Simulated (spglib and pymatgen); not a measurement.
```
ErAlNi4
1.0
    2.46754    -4.15053     0.00000
    2.46754     4.15053     0.00000
    0.00000     0.00000     3.97802
Er Al Ni
1 1 4
Direct
  0.50000   0.50000   0.00000
  0.00000   0.00000   0.50000
  0.16838   0.83162   0.00000
  0.83162   0.16838   0.00000
  0.00000   0.50000   0.50000
  0.50000   0.00000   0.50000
```

Compute the reciprocal basis b1, b2, b3 (a_i·b_j = 2π δ_ij).

rows in 1/Å:
```
 1.2732  -0.7569   0.0000
 1.2732   0.7569   0.0000
 0.0000   0.0000   1.5795
```

Zone volume 3.044 Å⁻³.

Reduce the Γ-centred 6×6×6 Monkhorst–Pack mesh by symmetry and time reversal: how many points are left?

52 of 216.

Coordinates from mp-1225548 of the Materials Project (computed, not measured). By spglib and pymatgen, symprec 0.01 Å.
